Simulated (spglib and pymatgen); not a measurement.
## In3Ru in P-4n2

Space group P-4n2 (No. 118); a = b = 7.0922 Å, c = 7.3555 Å, α = β = γ = 90.00°

```
atom  site  symmetry       x       y       z
----  ----  --------  ------  ------  ------
In      4e       2..  0.0000  0.0000  0.2431
In      8i         1  0.6522  0.1591  0.0113
Ru      4f       ..2  0.3458  0.1542  0.2500
```

Q: Describe the stacking of atomic layers parallel to (001) and the surface mesh of an ideal cut.

A: Surface mesh 7.092 Å × 7.092 Å, angle 90.0°, area 50.30 Å². The stacking repeats (up to a lateral shift) every 7.355 Å. Layers (atoms within 0.1 Å grouped), per mesh:

```csv
layer,height (Å),atoms,gap to next (Å)
1,0.05,In2 Ru2,1.76
2,1.81,In2,0.17
3,1.97,In2,1.76
4,3.73,In2 Ru2,1.76
5,5.48,In2,0.17
6,5.65,In2,1.76
```

Structure: Materials Project mp-672326, relaxed with DFT. Analysis: spglib and pymatgen, 0.01 Å.
